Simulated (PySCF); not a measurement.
Gas-phase reaction: 6 SiH₂Cl₂ → c-Si₃H₆ + 3 HCl + 3 SiHCl₃

Energies from PySCF, thermal terms from the rigid-rotor harmonic-oscillator model, ideal gas at 1 bar. † marks an energy on the PBE0/def2-TZVP geometry and frequencies; other levels use their own. All species are closed-shell singlets. c-Si₃H₆: computed as isolated molecules; such fragments, hydroxides, amides, oligomers or adducts are transient or little studied in the gas.

LDA/def2-TZVP† gives ΔH°(298 K) = 347 kJ.

What do PBE0/def2-SVP†, PBE0/def2-TZVP, ωB97X-V/def2-TZVP† give?

PBE0/def2-SVP†: 356 kJ; PBE0/def2-TZVP: 378 kJ; ωB97X-V/def2-TZVP†: 410 kJ. For scale, ΔH°(298 K) is 347 kJ at this level, 415 kJ at ωB97M-V/def2-TZVP†, and runs from 339 to 748 kJ over the 20 levels computed.
